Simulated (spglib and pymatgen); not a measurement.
# Er(Al₂Cu)₄ in I4/mmm

```cif
data_Al16Cu8Er2
_chemical_formula_sum 'Er2 Al16 Cu8'
_space_group_name_H-M_alt 'I4/mmm'
_space_group_IT_number 139
_space_group_name_Hall '-I 4 2'
_cell_length_a 8.80502
_cell_length_b 8.80502
_cell_length_c 5.10843
_cell_angle_alpha 90.000
_cell_angle_beta 90.000
_cell_angle_gamma 90.000
loop_
_atom_site_label
_atom_site_type_symbol
_atom_site_symmetry_multiplicity
_atom_site_Wyckoff_symbol
_atom_site_fract_x
_atom_site_fract_y
_atom_site_fract_z
_atom_site_occupancy
Er1 Er 2 a 0.00000 0.00000 0.00000 1
Al1 Al 8 i 0.00000 0.34750 0.00000 1
Al2 Al 8 j 0.00000 0.21764 0.50000 1
Cu1 Cu 8 f 0.25000 0.25000 0.25000 1
```

Task: What layers does a cut along (001) meet, and what is the surface unit cell?

Result: Surface mesh 8.805 Å × 8.805 Å, angle 90.0°, area 77.53 Å². The stacking repeats (up to a lateral shift) every 2.554 Å. Layers (atoms within 0.1 Å grouped), per mesh:

| layer | height (Å) | atoms | gap to next (Å) |
|---|---|---|---|
| 1 | 0.00 | Cu4 | 1.28 |
| 2 | 1.28 | Al8 Er | 1.28 |

Coordinates from mp-1104269 of the Materials Project (computed, not measured). (spglib and pymatgen; tolerance 0.01 Å.)
